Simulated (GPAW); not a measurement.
# FeO (Wuestite): which magnetic order is lowest

Aim: find out whether FeO (Wuestite) carries moments, and which collinear order costs least.

Main program and level: GPAW 26.7.0; PBE with U = 4.5 eV on Fe d; plane waves with GPAW's PAW setups, scalar-relativistic.

This is a report of a sequence of runs, with most program output left out.

**1. The starting structure**

It takes space group Fm-3m (No. 225, cubic). Conventional cell: a = 4.300 Å, b = 4.300 Å, c = 4.300 Å, α = 90.00°, β = 90.00°, γ = 90.00°. Nearest to Fe lie 6 O at 2.15 Å. O has 6 Fe at 2.15 Å nearest. Farther neighbours and most contacts between anions are not listed.

Coordinates:

```cif
data_structure
_symmetry_space_group_name_H-M 'Fm-3m'
_symmetry_Int_Tables_number 225
_cell_length_a 4.3000
_cell_length_b 4.3000
_cell_length_c 4.3000
_cell_angle_alpha 90.000
_cell_angle_beta 90.000
_cell_angle_gamma 90.000
_cell_volume 79.51
loop_
_atom_site_label
_atom_site_type_symbol
_atom_site_symmetry_multiplicity
_atom_site_Wyckoff_symbol
_atom_site_fract_x
_atom_site_fract_y
_atom_site_fract_z
_atom_site_occupancy
Fe1 Fe 4 a 0.00000 0.00000 0.00000 1
O1 O 4 b 0.50000 0.00000 0.00000 1
```

**2. Order 1, typed as ferro +**

Parallel moments need no larger cell; this start tests for a ferromagnetic state only. A Hubbard term is added for the open shell, at a value in common use.

order1.py

```python
import json
import numpy as np
from ase import Atoms
from ase.parallel import paropen, parprint
from gpaw import GPAW

atoms = Atoms(['Fe', 'O'],
    cell=[[0.0, 2.15, 2.15],
         [2.15, 0.0, 2.15],
         [2.15, 2.15, 0.0]],
    scaled_positions=[[0.0, 0.0, 0.0],
         [0.5, 0.5, 0.5]],
    pbc=True,
    magmoms=[4.0, 0.0])
atoms.calc = GPAW(mode={'name': 'pw', 'ecut': 700},
    xc='PBE',
    kpts={'size': (10, 10, 10), 'gamma': True},
    occupations={'name': 'fermi-dirac', 'width': 0.05},
    convergence={'density': 1e-05, 'energy': 1e-05},
    maxiter=200,
    setups={'Fe': ':d,4.5'},
    symmetry={'tolerance': 1e-4},
    txt='order1.txt')
e = atoms.get_potential_energy(force_consistent=True)
res = {'free_energy': e, 'energy_sigma0': atoms.get_potential_energy(), 'fermi_energy': atoms.calc.get_fermi_level()}
res['moments'] = atoms.get_magnetic_moments().tolist()
res['total'] = atoms.get_magnetic_moment()
parprint('site moments (muB):', np.round(res['moments'], 3))
parprint(f"total moment: {res['total']:.3f} muB")
parprint(f'free energy: {e:.6f} eV')
atoms.calc.write('order1.gpw')
with paropen('results.json', 'w') as f:
    json.dump(res, f)
```

On the command line:

```
$ OMP_NUM_THREADS=1 mpirun -n 4 gpaw python order1.py > order1.log
```

Wall time 6.8 s (4 MPI ranks of Intel Xeon 6975P-C (Granite Rapids), shared host); peak memory 0.69 GiB.

Numbers from this step:

```yaml
magnetization: 4.014 μB
final_state: ferromagnetic
largest_moment: 3.746 μB
```

After 11 cycles the largest moment stands at 3.75 μB.

**3. Run 2 (antiferro q=(0,0,1/2) +-)**

An opposed order shows whether the pairs that it reverses prefer unlike signs.

This order needs a doubled cell of 4 atoms. Its mesh is chosen so that both cells sample the same points.

order2.py is the script of step 2 with these lines changed:

```diff
@@ -6,13 +6,15 @@
 
-atoms = Atoms(['Fe', 'O'],
+atoms = Atoms(['Fe', 'Fe', 'O', 'O'],
     cell=[[0.0, 2.15, 2.15],
          [2.15, 0.0, 2.15],
-         [2.15, 2.15, 0.0]],
+         [4.3, 4.3, 0.0]],
     scaled_positions=[[0.0, 0.0, 0.0],
-         [0.5, 0.5, 0.5]],
+         [0.0, 0.0, 0.5],
+         [0.5, 0.5, 0.25],
+         [0.5, 0.5, 0.75]],
     pbc=True,
-    magmoms=[4.0, 0.0])
+    magmoms=[4.0, -4.0, 0.0, 0.0])
 atoms.calc = GPAW(mode={'name': 'pw', 'ecut': 700},
     xc='PBE',
-    kpts={'size': (10, 10, 10), 'gamma': True},
+    kpts={'size': (10, 10, 5), 'gamma': True},
     occupations={'name': 'fermi-dirac', 'width': 0.05},
@@ -22,3 +24,3 @@
     symmetry={'tolerance': 1e-4},
-    txt='order1.txt')
+    txt='order2.txt')
 e = atoms.get_potential_energy(force_consistent=True)
@@ -30,3 +32,3 @@
 parprint(f'free energy: {e:.6f} eV')
-atoms.calc.write('order1.gpw')
+atoms.calc.write('order2.gpw')
 with paropen('results.json', 'w') as f:
```

On the command line:

```
$ OMP_NUM_THREADS=1 mpirun -n 4 gpaw python order2.py > order2.log
```

It took 43 s on 4 MPI ranks; peak memory 0.99 GiB.

Spin moment in the augmentation sphere by atom:

```csv
atom,spin moment in the augmentation sphere (μB)
Fe1,3.64
Fe2,-3.64
O3,0.00
O4,0.00
```

Numbers from this step:

| Item | Value |
| --- | --- |
| magnetization | 0 μB |
| final state | antiferromagnetic |

It lies 11.4 meV a seeded atom under the first start, and its largest moment is 3.64 μB against 3.75 μB.

**4. Run 3 (antiferro q=(0,1/2,1/2) +-)**

This order needs a doubled cell of 4 atoms. Its mesh is chosen so that both cells sample the same points.

order3.py is the script of step 3 with these lines changed:

```diff
@@ -8,8 +8,8 @@
     cell=[[0.0, 2.15, 2.15],
-         [2.15, 0.0, 2.15],
-         [4.3, 4.3, 0.0]],
+         [4.3, 0.0, 4.3],
+         [4.3, 2.15, 2.15]],
     scaled_positions=[[0.0, 0.0, 0.0],
-         [0.0, 0.0, 0.5],
-         [0.5, 0.5, 0.25],
-         [0.5, 0.5, 0.75]],
+         [0.0, 0.5, 0.0],
+         [0.5, 0.0, 0.5],
+         [0.5, 0.5, 0.5]],
     pbc=True,
@@ -18,3 +18,3 @@
     xc='PBE',
-    kpts={'size': (10, 10, 5), 'gamma': True},
+    kpts={'size': (10, 5, 10), 'gamma': True},
     occupations={'name': 'fermi-dirac', 'width': 0.05},
@@ -24,3 +24,3 @@
     symmetry={'tolerance': 1e-4},
-    txt='order2.txt')
+    txt='order3.txt')
 e = atoms.get_potential_energy(force_consistent=True)
@@ -32,3 +32,3 @@
 parprint(f'free energy: {e:.6f} eV')
-atoms.calc.write('order2.gpw')
+atoms.calc.write('order3.gpw')
 with paropen('results.json', 'w') as f:
```

On the command line:

```
$ OMP_NUM_THREADS=1 mpirun -n 4 gpaw python order3.py > order3.log
```

The job ended after 22 min (4 MPI ranks; peak memory 1.6 GiB).

The program warns that the cell vectors are strongly skewed. A reduced cell would be the safer input.

The run stopped without converging, so none of its numbers is a property of the system.

A smaller mixing step or another start is the usual next try.

**5. Order 4, typed as no spin polarisation**

A run without seeds gives the energy of the state without moments.

nospin.py

```python
import json
import numpy as np
from ase import Atoms
from ase.parallel import paropen, parprint
from gpaw import GPAW

atoms = Atoms(['Fe', 'O'],
    cell=[[0.0, 2.15, 2.15],
         [2.15, 0.0, 2.15],
         [2.15, 2.15, 0.0]],
    scaled_positions=[[0.0, 0.0, 0.0],
         [0.5, 0.5, 0.5]],
    pbc=True)
atoms.calc = GPAW(mode={'name': 'pw', 'ecut': 700},
    xc='PBE',
    kpts={'size': (10, 10, 10), 'gamma': True},
    occupations={'name': 'fermi-dirac', 'width': 0.05},
    convergence={'density': 1e-05, 'energy': 1e-05},
    maxiter=200,
    setups={'Fe': ':d,4.5'},
    symmetry={'tolerance': 1e-4},
    txt='nospin.txt')
e = atoms.get_potential_energy(force_consistent=True)
res = {'free_energy': e, 'energy_sigma0': atoms.get_potential_energy(), 'fermi_energy': atoms.calc.get_fermi_level()}
parprint(f'free energy: {e:.6f} eV')
atoms.calc.write('nospin.gpw')
with paropen('results.json', 'w') as f:
    json.dump(res, f)
```

On the command line:

```
$ OMP_NUM_THREADS=1 mpirun -n 4 gpaw python nospin.py > nospin.log
```

Run time: 4.8 s. Hardware: 4 MPI ranks; peak memory 0.67 GiB.

This step gave:

```yaml
final_state: non-magnetic (no spin polarisation)
```

It lies 1278 meV a seeded atom over the first start.

**6. The states side by side**

These are free energies at a smearing of 0.05 eV, so its entropy term is in the differences. They are divided by the number of seeded atoms, so that cells of unlike size compare. Wavevectors q in the names are fractions of the reciprocal vectors of the first run's cell.

Orders:

```csv
start,final state,typed order kept,energy over the lowest (meV a seeded atom),largest site moment (μB),net moment (μB a primitive cell),mesh matched,CPU time (s)
ferro +,ferromagnetic,yes,11.39,3.746,4.014,yes,26.04
"antiferro q=(0,0,1/2) +-",antiferromagnetic,yes,0,3.641,0,yes,169.3
no spin polarisation,non-magnetic,-,1290,0,0,yes,18.27
```

**7. Summary of results**

```yaml
lowest_state_found: antiferromagnetic (typed antiferro q=(0,0,1/2) +-)
largest_site_moment: 3.64 μB
next_state: ferromagnetic, 11.4 meV a seeded atom higher
run_without_spin_seeds_over_the_lowest: 1290 meV a seeded atom
```

What this shows: The lowest state found is antiferromagnetic, reached from the start antiferro q=(0,0,1/2) +-, with moments up to 3.64 μB. The next state costs 11 meV a seeded atom. 1 start gave no converged result and is missing from the ranking; a lower order may hide there. Only 4 starts are shown; other collinear patterns, canted and longer-period orders are not. Under a U a part-filled d shell can order its orbitals; no such lower state was searched for, and the cell's symmetry can forbid it.

[Logs and program files are shortened in this print: banners, set-up blocks, solver, clock and traceback lines can be left out without a mark of their own.]

[Logs are printed without paths, hosts, clocks, repeated set-up lines and the standing remarks that a program may print on its own settings, such as how far it seeks lower states.]

[Hosts, paths, dates, database ids (printed as entryN), source tags and the programs' standing remarks are cut or masked in the printed files.]

[Where a cell is said to come from a database of computed structures, the database is the Materials Project.]
